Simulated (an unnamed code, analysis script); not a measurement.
**Free-standing triangular V monolayer, spacing 3.002 Å: exchange couplings from spin spirals, by hand**

Spin spirals of a free-standing triangular V monolayer, spacing 3.002 Å were computed at several wavevectors. Derive the leading couplings by hand from a few of them, and predict one that is withheld.

Program: the unnamed code. Level of theory: PBE, PAW set soft_1. Results are calculated unless marked as measured.

**1. The starting structure**

The cell holds 1 atom: 1 V. Cell: a = 3.002 Å, b = 3.002 Å, c = 14.000 Å, α = 90.0°, β = 90.0°, γ = 120.0°. An idealised lattice of chosen spacing, in vacuum. Vacuum lies along c.

**2. One of the runs**

input.yaml

```yaml
crystal:
  lattice:
    - [3.002, 0.0, 0.0]
    - [-1.501, 2.599808, 0.0]
    - [0.0, 0.0, 14.0]
  atoms:
    - { symbol: V, position: [0.0, 0.0, 0.5], spin: 2.72, spin_axis: [1.0, 0.0, 0.0] }
kpoints:
  mp_grid: { grid: [24, 24, 1] }
hamiltonian:
  xc: pbe
  pseudopotentials: { kind: paw, paw: { folder: soft_1 } }
scf:
  occupations: { method: fermi_dirac, width: 0.05 }
  max_iter: 120
  convergence: { dr2_threshold: 1.0e-08 }
  lower_state_search: "off"
basis:
  ecutwfc: 420.0
magnetization:
  noncollinear: true
  spin_spiral: { q: [0.5, 0.0, 0.0] }
checkpoint:
  read: start
```

On the command line:

```bash
$ dft run input.yaml --threads 1 --pin off --max-ram 2048MiB --backend cpu --events-out ev --progress --plain --runs-dir out
```

Numbers of over 12 decimals in the logs are rounded to 6 here.

The log of the run:

```text
Warning: checkpoint.read: spin treatment differs: saved collinear, current noncollinear; the saved charge density seeds this run and the saved magnetisation is carried along the axis that this deck's starting moments share; the saved density holds an absolute magnetisation of 3.4e0 μB; saved orbitals and DFT+U occupations are not carried; the saved PAW projector densities are carried along that axis
[...]
E_nonlocal   = 86.156221
  E_hartree    = 2230.448952
  E_xc         = -110.978846
  E_vxc        = -139.944848  (∫ρ·V_xc dr)
  E_paw        = -1127.817852  (= ΣΔE_a)
  E_vpaw       = -215.347342  (= ΣTr[D̂ρ^β])
  E_aug_tail   = 0.001105  (compensation charges beyond the density's cutoff)
  E_ewald      = 577.884555
  E_smearing   = -0.023260  (= −TS)
  E_closure    = 0.000000  (closes the sum)
  Σ components = -2909.736103   (vs F -2909.736103, Δ=0.00e0)
[key lines of the parts left out:]
SCF converged after 11 iterations
Magnetization: |M| = 2.6896 μB,  M = (+2.6896, +0.0000, +0.0000) μB
Free energy (F): -2909.736103 eV
Fermi energy:    -1.375535 eV
```

It took 83 s on 1 thread of Arm Neoverse V2, shared host; peak memory 0.97 GiB.

**3. The energies**

All runs are this input with another q; energies count from q = 0, for the one V atom of the cell, with the moments at 90° to the axis. The moment in the atom's sphere stays within 3 % of 2.72 μB.

| q (reciprocal lattice) | E(q) − E(0) (meV) |
| --- | --- |
| (0.167, 0, 0) | 35.14 |
| (0.333, 0, 0) | 39.68 |
| (0.5, 0, 0) | -64.13 |
| (0.417, 0.167, 0) | -76.75 |
| (0.333, 0.333, 0) | -76.94 |
| (0.25, 0.25, 0) | ? |
| (0.083, 0.083, 0) | 27.90 |

Wanted: the energy at q = (0.25, 0.25, 0).

**4. The model**

With E = −Σ J_ij e_i·e_j over ordered pairs of unit vectors, a spiral of cone angle θ has e_i·e_j = cos²θ + sin²θ cos(2π q·n) for atoms a lattice vector n apart. So E(q) − E(0) = sin²θ Σ_shells J_s c_s(q), with c_s(q) = Σ_n [1 − cos(2π q·n)] over the vectors of shell s; here sin²θ = 1.

The nearest 3 shells of V: 6 atoms at 3.00 Å, 6 atoms at 5.20 Å and 6 atoms at 6.00 Å.

| q | c_1 | c_2 | c_3 |
| --- | --- | --- | --- |
| (0.167, 0, 0) | 2 | 5 | 6 |
| (0.333, 0, 0) | 6 | 9 | 6 |
| (0.5, 0, 0) | 8 | 8 | 0 |
| (0.417, 0.167, 0) | 8.464 | 4 | 5 |
| (0.333, 0.333, 0) | 9 | 0 | 9 |
| (0.25, 0.25, 0) | 8 | 4 | 8 |
| (0.083, 0.083, 0) | 1.536 | 4 | 5 |

**5. Solving for the couplings**

3 wavevectors fix 3 couplings:

- 6 J_1 + 9 J_2 + 6 J_3 = 39.68 meV, at q = (0.333, 0, 0)
- 8 J_1 + 8 J_2 + 0 J_3 = -64.13 meV, at q = (0.5, 0, 0)
- 9 J_1 + 0 J_2 + 9 J_3 = -76.94 meV, at q = (0.333, 0.333, 0)

The solution is J_1 = -18.1 meV, J_2 = 10.1 meV and J_3 = 9.58 meV. The other points test it:

| q | from the model (meV) | computed (meV) |
| --- | --- | --- |
| (0.167, 0, 0) | 71.74 | 35.14 |
| (0.417, 0.167, 0) | -65.10 | -76.75 |
| (0.083, 0.083, 0) | 60.47 | 27.90 |

At the withheld point, 8 × (-18.1) + 4 × (10.1) + 8 × (9.58) = -28.0 meV.

**6. An ordering temperature**

In mean field, classical unit spins order at k_BT = (2/3) J(q*), where J(q) = J(0) − Σ J_s c_s(q) and q* makes it largest. Here J(0) = 6 × (-18.1) + 6 × (10.1) + 6 × (9.58) = 9.36 meV. On a grid of twelfths the sum Σ J_s c_s is lowest, -76.9 meV, at q* = (0.333, 0.333, 0) (or a point equivalent to it), so J(q*) = 86.30 meV. T = 2 × 86.30 / (3 × 0.08617) = 668 K.

**7. What came out**

| Property | Result |
| --- | --- |
| predicted at the withheld point | -28.0 meV |
| computed there | -47.7 meV |
| J_1 | -18.1 meV |
| J_2 | 10.1 meV |
| J_3 | 9.58 meV |
| mean-field temperature by hand | 668 K |

The model predicts -28.0 meV at the withheld point, and the run gave -47.7 meV, a miss of 17 % of the energy range, so the prediction fails. The points that fix the couplings were chosen among well-conditioned sets, weighing the miss at the visible test points against simple coefficients; there 3 shells miss by up to 37 meV, 31 % of the range. That is too much: this solution does not describe the spirals, and its couplings and temperature are no more than a scale. A least-squares fit of 4 shells to the points with a result, r.m.s. miss 10 meV, gives J_1 = -14.8, J_2 = 9.12 and J_3 = 7.00 meV and 654 K. In a sheet or chain isotropic couplings give no order above 0 K, so this temperature is only a scale. No spin–orbit coupling is included. Energies are free energies at a smearing of 0.05 eV, and with partly filled levels differences shift, at times strongly, as the smearing goes to zero. The cell was taken as built, with atoms unrelaxed. In doubt: the program's search for lower states was switched off, so a lower magnetic state than those reached may exist.

[Logs and program files are shortened in this print: banners, set-up blocks, solver, clock and traceback lines can be left out without a mark of their own.]

[Logs are printed without paths, hosts, clocks, repeated set-up lines and the standing remarks that a program may print on its own settings, such as how far it seeks lower states.]

[Hosts, paths, dates, database ids (printed as entryN), source tags and the programs' standing remarks are cut or masked in the printed files.]
